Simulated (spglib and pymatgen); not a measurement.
```cif
data_Cl4F32Nb4
_chemical_formula_sum 'Nb4 Cl4 F32'
_space_group_name_H-M_alt 'Pcca'
_space_group_IT_number 54
_space_group_name_Hall '-P 2a 2ac'
_cell_length_a 9.82295
_cell_length_b 5.86669
_cell_length_c 10.45351
_cell_angle_alpha 90.000
_cell_angle_beta 90.000
_cell_angle_gamma 90.000
loop_
_space_group_symop_operation_xyz
  'x, y, z'
  '-x, -y, -z'
  '-x+1/2, -y, z'
  'x+1/2, y, -z'
  'x+1/2, -y, -z+1/2'
  '-x+1/2, y, z+1/2'
  '-x, y, -z+1/2'
  'x, -y, z+1/2'
loop_
_atom_site_label
_atom_site_type_symbol
_atom_site_symmetry_multiplicity
_atom_site_Wyckoff_symbol
_atom_site_fract_x
_atom_site_fract_y
_atom_site_fract_z
_atom_site_occupancy
Nb1 Nb 4 c 0.00000 0.60658 0.25000 1
Cl1 Cl 4 d 0.25000 0.00000 0.03932 1
F1 F 8 f 0.15008 0.11184 0.43499 1
F2 F 8 f 0.12166 0.38512 0.18742 1
F3 F 8 f 0.38102 0.14063 0.18331 1
F4 F 8 f 0.59645 0.36141 0.09251 1
```

Task: Compute the powder pattern for Fe Kα radiation (λ = 1.93735 Å).

Result: Simulated powder pattern, Fe Kα, λ = 1.93735 Å (kinematic, ideal powder, no thermal factors, no anomalous dispersion; the 30 strongest lines at most, above 1 %, up to 2θ = 90°):

```
2θ (°)  d (Å)  I/Imax (%)    hkl
------  -----  ----------  -----
19.01   5.867          11  (010)
21.36   5.227          36  (002)
22.75   4.911          23  (200)
24.65   4.538          93  (111)
28.74   3.903          98  (012)
29.81   3.766         100  (210)
31.40   3.579          92  (202)
36.97   3.055         6.7  (212)
39.51   2.866          13  (113)
41.13   2.758          20  (311)
41.82   2.714          21  (121)
43.51   2.613         6.9  (004)
45.11   2.526          10  (104)
46.61   2.448          31  (221)
50.55   2.269         8.2  (222)
53.64   2.147          18  (214)
53.87   2.139          32  (321)
55.56   2.078          18  (412)
56.62   2.043          15  (304)
56.66   2.041         7.9  (223)
61.79   1.886         9.5  (131)
63.11   1.851          32  (323)
65.54   1.790          12  (404)
70.06   1.688         6.7  (315)
70.41   1.680         7.5  (133)
70.54   1.678          20  (125)
71.52   1.658          11  (331)
72.26   1.643         7.1  (513)
73.83   1.613          14  (521)
81.89   1.478          14  (523)
```

The structure is the DFT-relaxed one (GGA, GGA+U or r2SCAN) of Materials Project entry mp-649253. (spglib and pymatgen; tolerance 0.01 Å.)
